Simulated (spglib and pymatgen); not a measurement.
# TbTaTiO6 structure problem

```cif
data_O24Ta4Tb4Ti4
_chemical_formula_sum 'Tb4 Ti4 Ta4 O24'
_space_group_name_H-M_alt 'Pna21'
_space_group_IT_number 33
_space_group_name_Hall 'P 2c -2n'
_cell_length_a 11.09022
_cell_length_b 5.25056
_cell_length_c 7.45333
_cell_angle_alpha 90.000
_cell_angle_beta 90.000
_cell_angle_gamma 90.000
loop_
_atom_site_label
_atom_site_type_symbol
_atom_site_symmetry_multiplicity
_atom_site_Wyckoff_symbol
_atom_site_fract_x
_atom_site_fract_y
_atom_site_fract_z
_atom_site_occupancy
Tb1 Tb 4 a 0.04450 0.54510 0.24850 1
Ti1 Ti 4 a 0.14230 0.03710 0.99190 1
Ta1 Ta 4 a 0.14360 0.03950 0.50710 1
O1 O 4 a 0.47250 0.25940 0.04230 1
O2 O 4 a 0.47440 0.26340 0.45830 1
O3 O 4 a 0.11780 0.17490 0.75230 1
O4 O 4 a 0.20770 0.37900 0.06650 1
O5 O 4 a 0.21040 0.38370 0.43450 1
O6 O 4 a 0.14400 0.93940 0.24860 1
```

List the strongest reflections for Mo Kα radiation (λ = 0.71073 Å).

Simulated powder pattern, Mo Kα, λ = 0.71073 Å (kinematic, ideal powder, no thermal factors, no anomalous dispersion; the 30 strongest lines at most, above 1 %, up to 2θ = 45°):

```json
[
 {"2θ (°)": "7.35", "d (Å)": "5.545", "I/Imax (%)": "10", "hkl": "(200)"},
 {"2θ (°)": "9.16", "d (Å)": "4.449", "I/Imax (%)": "41", "hkl": "(201)"},
 {"2θ (°)": "10.19", "d (Å)": "4.003", "I/Imax (%)": "37", "hkl": "(111)"},
 {"2θ (°)": "13.19", "d (Å)": "3.093", "I/Imax (%)": "25", "hkl": "(202)"},
 {"2θ (°)": "13.50", "d (Å)": "3.023", "I/Imax (%)": "70", "hkl": "(310)"},
 {"2θ (°)": "13.93", "d (Å)": "2.931", "I/Imax (%)": "100", "hkl": "(112)"},
 {"2θ (°)": "14.58", "d (Å)": "2.801", "I/Imax (%)": "19", "hkl": "(311)"},
 {"2θ (°)": "15.56", "d (Å)": "2.625", "I/Imax (%)": "25", "hkl": "(020)"},
 {"2θ (°)": "15.72", "d (Å)": "2.599", "I/Imax (%)": "9.5", "hkl": "(401)"},
 {"2θ (°)": "18.04", "d (Å)": "2.267", "I/Imax (%)": "11", "hkl": "(203)"},
 {"2θ (°)": "18.09", "d (Å)": "2.261", "I/Imax (%)": "15", "hkl": "(221)"},
 {"2θ (°)": "18.39", "d (Å)": "2.224", "I/Imax (%)": "16", "hkl": "(402)"},
 {"2θ (°)": "20.45", "d (Å)": "2.002", "I/Imax (%)": "17", "hkl": "(222)"},
 {"2θ (°)": "20.78", "d (Å)": "1.971", "I/Imax (%)": "20", "hkl": "(511)"},
 {"2θ (°)": "21.99", "d (Å)": "1.863", "I/Imax (%)": "19", "hkl": "(004)"},
 {"2θ (°)": "22.19", "d (Å)": "1.847", "I/Imax (%)": "8.0", "hkl": "(421)"},
 {"2θ (°)": "22.85", "d (Å)": "1.794", "I/Imax (%)": "8.0", "hkl": "(601)"},
 {"2θ (°)": "23.90", "d (Å)": "1.716", "I/Imax (%)": "8.8", "hkl": "(223)"},
 {"2θ (°)": "24.17", "d (Å)": "1.697", "I/Imax (%)": "21", "hkl": "(422)"},
 {"2θ (°)": "25.89", "d (Å)": "1.586", "I/Imax (%)": "27", "hkl": "(314)"},
 {"2θ (°)": "25.96", "d (Å)": "1.582", "I/Imax (%)": "7.5", "hkl": "(330)"},
 {"2θ (°)": "26.03", "d (Å)": "1.578", "I/Imax (%)": "14", "hkl": "(513)"},
 {"2θ (°)": "26.19", "d (Å)": "1.568", "I/Imax (%)": "11", "hkl": "(132)"},
 {"2θ (°)": "26.64", "d (Å)": "1.542", "I/Imax (%)": "9.8", "hkl": "(522)"},
 {"2θ (°)": "26.98", "d (Å)": "1.523", "I/Imax (%)": "14", "hkl": "(232)"},
 {"2θ (°)": "27.05", "d (Å)": "1.519", "I/Imax (%)": "12", "hkl": "(024)"},
 {"2θ (°)": "27.10", "d (Å)": "1.517", "I/Imax (%)": "12", "hkl": "(710)"},
 {"2θ (°)": "34.40", "d (Å)": "1.202", "I/Imax (%)": "8.2", "hkl": "(116)"},
 {"2θ (°)": "35.17", "d (Å)": "1.176", "I/Imax (%)": "8.6", "hkl": "(714)"},
 {"2θ (°)": "38.38", "d (Å)": "1.081", "I/Imax (%)": "8.9", "hkl": "(542)"}
]
```

Coordinates from mp-1217522 of the Materials Project (computed, not measured). By spglib and pymatgen, symprec 0.01 Å.
